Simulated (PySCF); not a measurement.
Gas-phase reaction: 3 B(CH3)3 + 3 C2H3 (vinyl) = 3 BH2 + 5 C3H6 (cyclic)

Energies from PySCF, thermal terms from the rigid-rotor harmonic-oscillator model, ideal gas at 1 bar. † marks an energy on the PBE0/def2-TZVP geometry and frequencies; other levels use their own. 6-31G* has spherical d functions here. Open shells (unrestricted): C2H3 (vinyl) (multiplicity 2), BH2 (multiplicity 2); the rest are closed-shell singlets. B3LYP is the form with VWN-RPA correlation.

PBE/def2-SVP gives ΔH°(298 K) = 657 kJ.

### Question
What do BLYP/def2-TZVP†, LDA/def2-TZVP†, B3LYP/6-31G* give?

### Answer
BLYP/def2-TZVP†: 732 kJ; LDA/def2-TZVP†: 688 kJ; B3LYP/6-31G*: 663 kJ. For scale, ΔH°(298 K) is 657 kJ at this level, 697 kJ at ωB97M-V/def2-TZVP†, and runs from 616 to 732 kJ over the 13 levels computed († marks an energy on the PBE0/def2-TZVP geometry).
